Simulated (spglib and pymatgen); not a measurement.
Total pair distribution g(r) of the ideal crystal, all pairs weighted alike, broadened by a Gaussian of σ = 0.08 Å:

(r (Å), g(r)): (1.1, 0.00); (1.2, 0.10); (1.3, 0.81); (1.4, 1.36); (1.5, 0.48); (1.6, 0.04); (1.7, 0.00); (1.8, 0.03); (1.9, 0.43); (2.0, 1.67); (2.1, 2.65); (2.2, 1.91); (2.3, 0.71); (2.4, 0.50); (2.5, 0.25); (2.6, 0.14); (2.7, 0.47); (2.8, 0.80); (2.9, 0.66); (3.0, 1.44); (3.1, 2.68); (3.2, 2.17); (3.3, 1.11); (3.4, 1.00); (3.5, 0.97); (3.6, 1.09); (3.7, 1.17); (3.8, 0.83); (3.9, 0.79); (4.0, 0.76); (4.1, 0.58); (4.2, 0.69); (4.3, 0.93); (4.4, 0.99); (4.5, 0.82); (4.6, 0.69); (4.7, 0.82); (4.8, 1.26); (4.9, 1.45); (5.0, 1.11); (5.1, 0.82); (5.2, 0.84); (5.3, 1.32); (5.4, 1.60); (5.5, 1.08); (5.6, 0.93); (5.7, 0.74); (5.8, 0.60); (5.9, 0.71); (6.0, 0.68)

Problem. To which candidate does the pair distribution belong?
A. MgFe(PO3)4, C2/c (No. 15), a = 11.8013 Å, b = 8.2744 Å, c = 9.9704 Å, α = γ = 90.00°, β = 119.00°
B. MgTi4FeO10, Amm2 (No. 38), a = 10.1937 Å, b = 3.7568 Å, c = 9.8784 Å, α = β = γ = 90.00°
C. Mg3V6(FeO6)4, P-1 (No. 2), a = 6.7652 Å, b = 8.1960 Å, c = 9.9529 Å, α = 105.40°, β = 105.10°, γ = 102.33°
D. MgFe2BO5, Pbam (No. 55), a = 9.4555 Å, b = 12.4786 Å, c = 3.0841 Å, α = β = γ = 90.00°

Solution. D, MgFe2BO5, Pbam (No. 55), a = 9.4555 Å, b = 12.4786 Å, c = 3.0841 Å, α = β = γ = 90.00°

Other candidates: Mg3V6(FeO6)4, DFT-relaxed, Materials Project mp-19067; MgFe(PO3)4, DFT-relaxed, Materials Project mp-1045790; MgTi4FeO10, DFT-relaxed, Materials Project mp-1221997.

Structure: Materials Project mp-1196909, relaxed with DFT. (spglib and pymatgen; tolerance 0.01 Å.)
